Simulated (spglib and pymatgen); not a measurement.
```cif
data_Co3Ti
_chemical_formula_sum 'Ti1 Co3'
_space_group_name_H-M_alt 'Pm-3m'
_space_group_IT_number 221
_space_group_name_Hall '-P 4 2 3'
_cell_length_a 3.58679
_cell_length_b 3.58679
_cell_length_c 3.58679
_cell_angle_alpha 90.000
_cell_angle_beta 90.000
_cell_angle_gamma 90.000
loop_
_atom_site_label
_atom_site_type_symbol
_atom_site_symmetry_multiplicity
_atom_site_Wyckoff_symbol
_atom_site_fract_x
_atom_site_fract_y
_atom_site_fract_z
_atom_site_occupancy
Ti1 Ti 1 a 0.00000 0.00000 0.00000 1
Co1 Co 3 c 0.00000 0.50000 0.50000 1
```

Question: Do the factor-group analysis of the Γ-point phonons.

Answer: Point group m-3m, 4 atoms in the primitive cell, 12 modes. Γ = 3T1u + T2u. Acoustic: T1u. IR active: 2T1u. Raman active: none. Silent: T2u. (Labels as in phonopy's character tables, standard setting.)

The structure is the DFT-relaxed one (GGA, GGA+U or r2SCAN) of Materials Project entry mp-608. Analysis: spglib and pymatgen, 0.01 Å.
